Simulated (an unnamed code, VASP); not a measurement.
# Cross-check of Sn2Ge between VASP and the unnamed code

Wanted: the spread between two codes on one cell, functional and k mesh. The cell is generated by rule, not measured, and may not be a known phase. The cell is taken from a series of runs on this material, whose earlier steps may have relaxed, scaled, displaced or heated it; both programs get it as it stands.

Program: the unnamed code. Level of theory: plane waves, with VASP 6.6.1 beside it; LDA. Results are calculated unless marked as measured.

The structure was built from a prototype and need not be the compound's stable phase.

### Step 1. Set-up

The structure is orthorhombic, space group Ccc2 (No. 37). The conventional cell has a = 8.309 Å, b = 8.309 Å, c = 11.751 Å, α = 90.00°, β = 90.00°, γ = 90.00°. Nearest to Ge lie 4 Sn at 2.54 to 2.55 Å. Nearest to Sn lie 2 Ge at 2.54 Å. Sn has 2 Ge at 2.55 Å nearest. Farther neighbours are not listed.

Coordinates:

```cif
data_structure
_symmetry_space_group_name_H-M 'Ccc2'
_symmetry_Int_Tables_number 37
_cell_length_a 8.3092
_cell_length_b 8.3092
_cell_length_c 11.7510
_cell_angle_alpha 90.000
_cell_angle_beta 90.000
_cell_angle_gamma 90.000
_cell_volume 811.33
loop_
_atom_site_label
_atom_site_type_symbol
_atom_site_symmetry_multiplicity
_atom_site_Wyckoff_symbol
_atom_site_fract_x
_atom_site_fract_y
_atom_site_fract_z
_atom_site_occupancy
Ge1 Ge 4 a 0.00000 0.00000 0.50000 1
Ge2 Ge 4 b 0.00000 0.50000 0.25000 1
Sn1 Sn 8 d 0.00480 0.25000 0.12500 1
Sn2 Sn 8 d 0.25000 0.51685 0.37500 1
```

### Step 2. The unnamed code: single point, LDA, pair 1

The unnamed code runs on its default PAW (the set named soft_2) files.

With cell and atoms fixed, the geometry can't cause a difference; cores, projectors, grids and the points listed under the comparison can.

The input, input.yaml:

```yaml
crystal:
  lattice:
    - [5.87551948, 0.0, 0.0]
    - [0.0, 5.87551948, 0.0]
    - [0.0, 0.0, 11.75103896]
  atoms:
    - { symbol: Ge, position: [0.0, 0.0, 0.5] }
    - { symbol: Ge, position: [0.0, 0.0, 0.0] }
    - { symbol: Ge, position: [0.5, 0.5, 0.25] }
    - { symbol: Ge, position: [0.5, 0.5, 0.75] }
    - { symbol: Sn, position: [0.2547984781, 0.2452015219, 0.125] }
    - { symbol: Sn, position: [0.2452015219, 0.2547984781, 0.625] }
    - { symbol: Sn, position: [0.7452015219, 0.7547984781, 0.125] }
    - { symbol: Sn, position: [0.7547984781, 0.7452015219, 0.625] }
    - { symbol: Sn, position: [0.7668487143, 0.2668487143, 0.375] }
    - { symbol: Sn, position: [0.7331512857, 0.2331512857, 0.875] }
    - { symbol: Sn, position: [0.2331512857, 0.7331512857, 0.375] }
    - { symbol: Sn, position: [0.2668487143, 0.7668487143, 0.875] }
kpoints:
  mp_grid: { grid: [6, 6, 4] }
hamiltonian:
  xc: lda
scf:
  occupations: { method: methfessel_paxton, width: 0.2 }
output:
  forces: true
  stress: true
  eigenvalues: true
```

Command:

```
$ dft run input.yaml --threads 8 --pin off --max-ram 14336MiB --backend cpu --events-out ev --progress --plain --runs-dir out
```

Numbers of over 12 decimals in the logs are rounded to 6 here.

The program printed:

```text
Engine: dft, aarch64-unknown-linux-gnu
Pseudopotentials: kind: paw
Pseudopotential: Ge, paw, valence charge 14, recommended cutoff 420 eV (normal), Ge.paw
Pseudopotential: Sn, paw, valence charge 14, recommended cutoff 420 eV (normal), Sn.paw
Functional definition: SPW92
  exchange = slater_x
  correlation = pw_c
Crystal: 12 atoms, lattice volume = 405.666 Å³
Basis set: ecut = 420 eV, 7891 PW (Γ)
Bands: 101, of which v1, the nominal top of the filled ones, is band 84 counted from 1 (83 counted from 0)
Symmetry: 4 space group operations
Space group: Ccc2 (ITA 37), of the structure as read, at distance tolerance 7.4e-5 Å
k-points: 39 of 144 (time reversal used)
Non-local potential: Ge, projectors of the file, l = 0: 2, l = 1: 2, l = 2: 3, l = 3: 1
Non-local potential: Sn, projectors of the file, l = 0: 2, l = 1: 2, l = 2: 2, l = 3: 2
PAW form: soft (Blöchl's): semilocal exchange-correlation on the pseudo side does not see the compensation charge
PAW frozen core: Ge, regenerated for the run's functional, and the local potential with it (the file was generated under x = pbe(κ = 0.804, μ = 0.219515), c = pbe(β = 0.066725))
PAW frozen core: Sn, regenerated for the run's functional, and the local potential with it (the file was generated under x = pbe(κ = 0.804, μ = 0.219515), c = pbe(β = 0.066725))
PAW one-centre angular grid: Ge, 590 points (default); XC on 64 Gauss nodes
PAW one-centre angular grid: Sn, 590 points (default); XC on 64 Gauss nodes
Initial density: superposition of atomic densities (neutral atoms: chi_scale 0, normalization atom), corrected by the library's trained network
Initial wavefunctions: pseudopotential atomic-orbital guess
Functional: x = slater, c = lda
SCF iter   1: F=—  HF=-63889.752054 eV  |F-HF|=—  |Δ(HF+E_count)|=         —  Δρ=5.34e-3  dr2=7.03e-2  ethr=1.77e-3  ⟨swp⟩=7.5  Hψ=17249  notcnv=0
preconditioner: auto → LDOS  [metal: Δε(μ)=0.004 eV  Ē_g=6.845 eV  σ=0.200 eV  W_gap=0.02  n_scr=76 (ndim 8)  ℏωp=12.8 eV  f_vac=0.013  D(μ)=6.83/eV (n_scr^D=38)  β→1.0]
SCF iter   2: F=—  HF=-63889.735848 eV  |F-HF|=—  |Δ(HF+E_count)|=   1.62e-2  S|Δr|=    0.00e0  Δρ=2.40e-3  dr2=1.76e-2  ethr=4.18e-5  ⟨swp⟩=2.0  Hψ=7857  notcnv=0
preconditioner: auto → Kerker (q_TF=auto, 2.355 Å⁻¹)  [metal: Δε(μ)=0.007 eV  Ē_g=6.848 eV  σ=0.200 eV  W_gap=0.03  n_scr=76 (ndim 8)  ℏωp=12.8 eV  f_vac=0.007  D(μ)=6.90/eV (n_scr^D=38)  β→0.5]
SCF iter   3: F=—  HF=-63889.724386 eV  |F-HF|=—  |Δ(HF+E_count)|=   1.15e-2  S|Δr|=    0.00e0  Δρ=6.44e-4  dr2=2.43e-3  ethr=1.05e-5  ⟨swp⟩=2.0  Hψ=7012  notcnv=0
SCF iter   4: F=—  HF=-63889.723932 eV  |F-HF|=—  |Δ(HF+E_count)|=   4.55e-4  S|Δr|=    0.00e0  Δρ=1.65e-4  dr2=1.73e-4  ethr=1.45e-6  ⟨swp⟩=2.0  Hψ=4507  notcnv=0
SCF iter   5: F=—  HF=-63889.723871 eV  |F-HF|=—  |Δ(HF+E_count)|=   6.08e-5  S|Δr|=    0.00e0  Δρ=6.46e-5  dr2=3.21e-5  ethr=1.03e-7  ⟨swp⟩=2.1  Hψ=7023  notcnv=0
SCF iter   6: F=—  HF=-63889.723825 eV  |F-HF|=—  |Δ(HF+E_count)|=   4.59e-5  S|Δr|=    0.00e0  Δρ=2.54e-5  dr2=7.16e-6  ethr=1.91e-8  ⟨swp⟩=2.0  Hψ=7025  notcnv=0
SCF iter   7: F=—  HF=-63889.723825 eV  |F-HF|=—  |Δ(HF+E_count)|=   4.34e-7  S|Δr|=    0.00e0  Δρ=7.26e-6  dr2=6.45e-7  ethr=4.26e-9  ⟨swp⟩=2.0  Hψ=4233  notcnv=0
SCF iter   8: F=-63889.723824 eV  HF=-63889.723824 eV  |F-HF|=1.04e-9  |Δ(HF+E_count)|=   1.28e-7  S|Δr|=    0.00e0  Δρ=2.29e-6  dr2=3.33e-8  ethr=5.95e-11  ⟨swp⟩=11.8  Hψ=19190  notcnv=0
SCF 1 converged in 8 iterations: F = -63889.723824 eV  dr2 = 3.33e-8
  greatest PAW one-centre occupation: 0.998 electrons in one spin orbital (limit 2), on the Ge atom at site 1 (counted from 0), in its partial waves of l = 2
SCF converged after 8 iterations
Stability not checked: this state was not tested for a lower state beside it, because cold or Methfessel-Paxton smearing, or corrected tetrahedra, fill the levels in a way that the test cannot read (fill_not_monotonic; see scf.lower_state_search)
Free energy (F): -63889.723824 eV
Harris-Foulkes:  -63889.723824 eV  (|F-HF|=1.04e-9)
Internal energy: -63889.725511 eV  (E = F + TS)
E sigma→0 (E₀):  -63889.724246 eV
Entropy (-TS):   0.001687 eV (0.141 meV/atom)
Fermi energy:    6.384586 eV
--- Per-component energies (eV) ---
  E_band       = -1876.577600
  E_kinetic    = 1941.178260
  E_local      = -20687.670734  (includes V_loc(G=0)·N_el)
  E_nonlocal   = 1454.732967
  E_hartree    = 10268.757523
  E_xc         = -3327.358976
  E_vxc        = -1040.871631  (∫ρ·V_xc dr)
  E_paw        = -39708.129595  (= ΣΔE_a)
  E_vpaw       = -4081.465890  (= ΣTr[D̂ρ^β])
  E_aug_tail   = 0.001422  (compensation charges beyond the density's cutoff)
  E_ewald      = -13842.268868
  E_core_change = 11.032491  (= ΣΔE_core)
  E_smearing   = 0.001687  (= −TS)
  E_closure    = -0.000000  (closes the sum)
  Σ components = -63889.723824   (vs F -63889.723824, Δ=0.00e0)
--- Forces (eV/Å), atoms counted from 1 ---
  atom   1  Ge     0.00000000     0.00000000    -0.01930145
  atom   2  Ge     0.00000000     0.00000000    -0.01930145
  atom   3  Ge    -0.00000000    -0.00000000     0.01894430
  atom   4  Ge     0.00000000    -0.00000000     0.01894430
  atom   5  Sn     0.10101446    -0.09776461    -0.00415303
  atom   6  Sn    -0.09776461     0.10101446    -0.00415303
  atom   7  Sn    -0.10101446     0.09776461    -0.00415303
  atom   8  Sn     0.09776461    -0.10101446    -0.00415303
  atom   9  Sn     0.31836259     0.32197299     0.00433190
  atom  10  Sn    -0.32197299    -0.31836259     0.00433190
  atom  11  Sn    -0.31836259    -0.32197299     0.00433190
  atom  12  Sn     0.32197299     0.31836259     0.00433190
  max |Σ_I F_I| component: 1.19e-6 eV/Å
--- Stress (GPa, compression-positive) ---
        0.059786       0.075644       0.000000
        0.075644       0.059786       0.000000
        0.000000      -0.000000      -0.016074
  P = ⅓ Tr σ = 0.0345 GPa (0.345 kbar)
--- Band table (eV; the first three rows and the last of 39) ---
  k-point 0: bands = [... 80 lower, 5.4086, 6.1808, 6.1904, 6.7406, 6.7762, 6.9037, 7.0184, 7.1549, ... 13 higher]
  k-point 1: bands = [... 80 lower, 5.5370, 5.9203, 5.9352, 6.6771, 6.6951, 7.0153, 7.0898, 7.0914, ... 13 higher]
  k-point 2: bands = [... 80 lower, 5.1241, 5.1241, 6.5375, 6.5375, 6.6524, 6.6524, 6.9237, 6.9237, ... 13 higher]
  k-point 38: bands = [... 80 lower, 5.7237, 5.7237, 6.5723, 6.5723, 7.3745, 7.3745, 7.9239, 7.9239, ... 13 higher]
```

Wall time 21 s (8 threads of Arm Neoverse V2, shared host); peak memory 2.3 GiB.

The run ends at a pressure of 0.03 GPa, with forces up to 0.45 eV/Å.

### Step 3. VASP: single point, LDA, pair 1

The same cell, functional (in two slightly different forms), mesh and smearing now go to VASP, with its own data sets.

Lines of VASP's logs that name or quote its potential files are left out.

The input, INCAR:

```
SYSTEM = Sn2Ge
PREC = Accurate
ENCUT = 500
EDIFF = 1E-06
NELM = 120
ISMEAR = 1
SIGMA = 0.2
LREAL = .FALSE.
ALGO = Normal
GGA = PW92
NBANDS = 104
LORBIT = 11
LWAVE = .FALSE.
LCHARG = .FALSE.
ISIF = 2
LASPH = .TRUE.
GGA_COMPAT = .FALSE.
KPAR = 2
```

The input, POSCAR:

```
Sn2Ge
1.0
    5.8755194800      0.0000000000      0.0000000000
    0.0000000000      5.8755194800      0.0000000000
    0.0000000000      0.0000000000     11.7510389600
Ge Sn
4 8
Direct
    0.0000000000      0.0000000000      0.5000000000
    0.0000000000      0.0000000000      0.0000000000
    0.5000000000      0.5000000000      0.2500000000
    0.5000000000      0.5000000000      0.7500000000
    0.2547984781      0.2452015219      0.1250000000
    0.2452015219      0.2547984781      0.6250000000
    0.7452015219      0.7547984781      0.1250000000
    0.7547984781      0.7452015219      0.6250000000
    0.7668487143      0.2668487143      0.3750000000
    0.7331512857      0.2331512857      0.8750000000
    0.2331512857      0.7331512857      0.3750000000
    0.2668487143      0.7668487143      0.8750000000
```

The input, KPOINTS:

```
Automatic mesh
0
Gamma
6 6 4
0 0 0
```

Potentials, in the order of the species: Ge_d and Sn_d (LDA family, release 64).

Command:

```
$ mpirun -np 2 vasp_std
```

The program printed:

```text
[banner, memory and clock lines left out]
running    2 mpi-ranks, on    1 nodes
 distrk:  each k-point on    1 cores,    2 groups
 distr:  one band on    1 cores,    1 groups

 POSCAR found type information on POSCAR GeSn
 POSCAR found :  2 types and      12 ions
|                                                                             |
|               ----> ADVICE to this user running VASP <----                  |
|                                                                             |
|     You enforced a specific xc type in the INCAR file but a different       |
|     [... a line on the potential file left out ...]
|     I HOPE YOU KNOW WHAT YOU ARE DOING!                                     |
|                                                                             |

 LDA part: xc-table for (Slater(with rela. corr.)+PW92), standard interpolation
 POSCAR, INCAR and KPOINTS ok, starting setup
 FFT: planning ... GRIDC
 FFT: planning ... GRID_SOFT
 FFT: planning ... GRID
 WAVECAR not read
 entering main loop
       N       E                     dE             d eps       ncg     rms          rms(c)
DAV:   1     0.216397474090E+04    0.21640E+04   -0.76830E+04  9744   0.291E+03
DAV:   2     0.467591276071E+03   -0.16964E+04   -0.16338E+04  8112   0.921E+02
DAV:   3     0.569689547716E+01   -0.46189E+03   -0.44803E+03  8336   0.284E+02
DAV:   4    -0.459432891781E+02   -0.51640E+02   -0.50096E+02  9232   0.102E+02
DAV:   5    -0.482157933269E+02   -0.22725E+01   -0.22545E+01  8832   0.227E+01    0.742E+00
DAV:   6    -0.473603649484E+02    0.85543E+00   -0.16201E+00 11104   0.626E+00    0.367E+00
DAV:   7    -0.472154490021E+02    0.14492E+00   -0.97615E-01  9288   0.336E+00    0.740E-01
DAV:   8    -0.472061622483E+02    0.92868E-02   -0.17738E-01  9216   0.304E+00    0.321E-01
DAV:   9    -0.472065286291E+02   -0.36638E-03   -0.22531E-02  9744   0.122E+00    0.126E-01
DAV:  10    -0.472067702177E+02   -0.24159E-03   -0.41822E-03 12280   0.501E-01    0.713E-02
DAV:  11    -0.472067622610E+02    0.79566E-05   -0.78045E-04  9224   0.214E-01    0.194E-02
DAV:  12    -0.472067558796E+02    0.63814E-05   -0.23192E-04 10008   0.173E-01    0.107E-02
DAV:  13    -0.472067594295E+02   -0.35499E-05   -0.58582E-05  9560   0.737E-02    0.484E-03
DAV:  14    -0.472067621904E+02   -0.27608E-05   -0.33059E-05  7552   0.285E-02    0.286E-03
DAV:  15    -0.472067617941E+02    0.39624E-06   -0.24242E-06  5880   0.256E-02
   1 F= -.47206762E+02 E0= -.47207418E+02  d E =0.196998E-02
```

Hardware: 2 MPI ranks of Intel Xeon 6975P-C (Granite Rapids), shared host.

Parts of OUTCAR (step 3):

```text
ion  position               nearest neighbor table
   1  0.000  0.000  0.500-   6 2.54   8 2.54   9 2.55  11 2.55
   2  0.000  0.000  0.000-   5 2.54   7 2.54  10 2.55  12 2.55
   3  0.500  0.500  0.250-   5 2.54   7 2.54   9 2.55  11 2.55
   4  0.500  0.500  0.750-   6 2.54   8 2.54  10 2.55  12 2.55
   5  0.255  0.245  0.125-   2 2.54   3 2.54
   6  0.245  0.255  0.625-   1 2.54   4 2.54
   7  0.745  0.755  0.125-   2 2.54   3 2.54
   8  0.755  0.745  0.625-   1 2.54   4 2.54
   9  0.767  0.267  0.375-   1 2.55   3 2.55
  10  0.733  0.233  0.875-   2 2.55   4 2.55
  11  0.233  0.733  0.375-   1 2.55   3 2.55
  12  0.267  0.767  0.875-   2 2.55   4 2.55

  LATTYP: Found a simple tetragonal cell.
 ALAT       =     5.8755194800
 C/A-ratio  =     2.0000000000

 Subroutine GETGRP returns: Found  4 space group operations
 (whereof  2 operations were pure point group operations)

The static configuration has the point symmetry C_2 .
 The point group associated with its full space group is C_2v.

 Found     39 irreducible k-points:

   k-points           NKPTS =     39   k-points in BZ     NKDIM =     39   number of bands    NBANDS=    104

   dimension x,y,z NGX =    48 NGY =   48 NGZ =   90
   dimension x,y,z NGXF=    96 NGYF=   96 NGZF=  180

   ENCUT  =  500.0 eV  36.75 Ry    6.06 a.u.  10.71 10.71 21.42*2*pi/ulx,y,z

   NELECT =     168.0000    total number of electrons

 k-points in reciprocal lattice and weights: Automatic mesh
   0.00000000  0.00000000  0.00000000       0.007
   0.16666667  0.00000000  0.00000000       0.028
   0.33333333  0.00000000  0.00000000       0.028
   0.50000000  0.00000000  0.00000000       0.014
   0.16666667  0.16666667  0.00000000       0.014
  -0.16666667  0.16666667  0.00000000       0.014
   0.33333333  0.16666667  0.00000000       0.028
  -0.16666667  0.33333333  0.00000000       0.028
   0.50000000  0.16666667  0.00000000       0.028
[...]
0.50000000  0.33333333  0.50000000       0.028
   0.50000000  0.50000000  0.50000000       0.007

 average (electrostatic) potential at core
       1 -76.1699       2 -76.1699       3 -76.1721       4 -76.1721       5-102.7634
       6-102.7634       7-102.7634       8-102.7634       9-102.7635      10-102.7635
      11-102.7635      12-102.7635

 E-fermi :   4.1580

 k-point     1 :       0.0000    0.0000    0.0000
  band No.  band energies     occupation
    ...
     79       2.0797      2.00000
     80       3.1361      2.00000
     81       3.1754      2.00000
     82       3.9615      2.04644
     83       3.9709      2.03406
     84       4.5119     -0.03124
     85       4.5478     -0.01877
     86       4.6763     -0.00152
     87       4.7931     -0.00007
     88       4.9233     -0.00000
    ...

 k-point     2 :       0.1667    0.0000    0.0000
  band No.  band energies     occupation
    ...
     81       3.2407      2.00000
     82       3.5893      2.00044
     83       3.6017      2.00060
     84       3.9299      2.06847
     85       3.9819      2.01563
     86       4.7126     -0.00063
     87       4.7279     -0.00042
     88       4.7663     -0.00015
     89       5.2776     -0.00000
     90       5.2999     -0.00000
    ...

 k-point     3 :       0.3333    0.0000    0.0000
  band No.  band energies     occupation
    ...
     80       2.9957      2.00000
     81       2.9987      2.00000
     82       3.1238      2.00000
     83       3.4361      2.00000
     84       3.9270      2.06927
     85       4.4503     -0.05864
     86       4.4905     -0.04041
     87       4.5878     -0.00958
     88       4.6570     -0.00236
     89       5.3341     -0.00000
    ...

  Total        0.0251622      0.0251622     -0.1799847      0.1913191      0.0000000      0.0000000
  in kB        0.0993779      0.0993779     -0.7108490      0.7556143      0.0000000      0.0000000
  external PRESSURE =      -0.1706977 kB  Pullay stress =       0.0000000 kB

  energy-cutoff  :      500.00
  volume of cell :      405.67
      direct lattice vectors                 reciprocal lattice vectors
     5.875519480  0.000000000  0.000000000     0.170197717  0.000000000  0.000000000
     0.000000000  5.875519480  0.000000000     0.000000000  0.170197717  0.000000000
     0.000000000  0.000000000 11.751038960     0.000000000  0.000000000  0.085098858

 POSITION                                       TOTAL-FORCE (eV/Angst)
 -----------------------------------------------------------------------------------
      0.00000      0.00000      5.87552         0.000000      0.000000     -0.019073
      0.00000      0.00000      0.00000         0.000000      0.000000     -0.019073
      2.93776      2.93776      2.93776         0.000000      0.000000      0.018711
      2.93776      2.93776      8.81328         0.000000      0.000000      0.018711
      1.49707      1.44069      1.46888         0.101235     -0.097922     -0.004364
      1.44069      1.49707      7.34440        -0.097922      0.101235     -0.004364
      4.37845      4.43483      1.46888        -0.101235      0.097922     -0.004364
      4.43483      4.37845      7.34440         0.097922     -0.101235     -0.004364
      4.50563      1.56787      4.40664         0.318490      0.322140      0.004546
      4.30764      1.36988     10.28216        -0.322140     -0.318490      0.004546
      1.36988      4.30764      4.40664        -0.318490     -0.322140      0.004546
      1.56787      4.50563     10.28216         0.322140      0.318490      0.004546
 -----------------------------------------------------------------------------------
    total drift:                                0.000000      0.000000     -0.000014

  FREE ENERGIE OF THE ION-ELECTRON SYSTEM (eV)
  ---------------------------------------------------
  free  energy   TOTEN  =       -47.2067617941 eV

  energy  without entropy=      -47.2087317718  energy(sigma->0) =      -47.20741845

 total charge
# of ion       s       p       d       tot
------------------------------------------
    1        1.228   1.172  10.034  12.435
    2        1.228   1.172  10.034  12.435
    3        1.229   1.172  10.034  12.435
    4        1.229   1.172  10.034  12.435
    5        1.270   0.993   9.961  12.225
    6        1.270   0.993   9.961  12.225
    7        1.270   0.993   9.961  12.225
    8        1.270   0.993   9.961  12.225
    9        1.271   0.990   9.962  12.223
   10        1.271   0.990   9.962  12.223
   11        1.271   0.990   9.962  12.223
   12        1.271   0.990   9.962  12.223
--------------------------------------------------
tot         15.080  12.622 119.830 147.532

[... 3 further parts left out ...]
```

The run ends at a pressure of -0.02 GPa, with forces up to 0.45 eV/Å.

### Step 4. Differences

Known differences besides the potentials themselves: the cutoff is 420 eV in the unnamed code and 500 eV in VASP; VASP's log shows a relativistic correction to its local exchange, the unnamed code's none. Total energies have different zeros and are not compared.

Both answers:

| quantity | unnamed code | VASP | difference |
| --- | --- | --- | --- |
| pressure (GPa) | 0.03 | -0.02 | +0.05 |

Forces on 8 of the 12 atoms, those with the largest forces and the largest differences (eV/Å; atoms numbered as in POSCAR):

| atom | unnamed code x, y, z | VASP x, y, z |
| --- | --- | --- |
| Sn5 | 0.101, -0.098, -0.004 | 0.101, -0.098, -0.004 |
| Sn6 | -0.098, 0.101, -0.004 | -0.098, 0.101, -0.004 |
| Sn7 | -0.101, 0.098, -0.004 | -0.101, 0.098, -0.004 |
| Sn8 | 0.098, -0.101, -0.004 | 0.098, -0.101, -0.004 |
| Sn9 | 0.318, 0.322, 0.004 | 0.318, 0.322, 0.005 |
| Sn10 | -0.322, -0.318, 0.004 | -0.322, -0.318, 0.005 |
| Sn11 | -0.318, -0.322, 0.004 | -0.318, -0.322, 0.005 |
| Sn12 | 0.322, 0.318, 0.004 | 0.322, 0.318, 0.005 |

The forces differ by 0.2 meV/Å r.m.s., which is 0.1 % of the r.m.s. force of 0.158 eV/Å (both taken over all components).

[end of part 1 of 2]

[Lines on the potential files, build, host, timing and source positions are cut from VASP's logs without a mark.]

[Logs are printed without paths, hosts, clocks, repeated set-up lines and the standing remarks that a program may print on its own settings, such as how far it seeks lower states.]

[Hosts, paths, dates, database ids (printed as entryN), source tags and the programs' standing remarks are cut or masked in the printed files.]

[VASP runs that did not converge can be left out without a line of their own.]
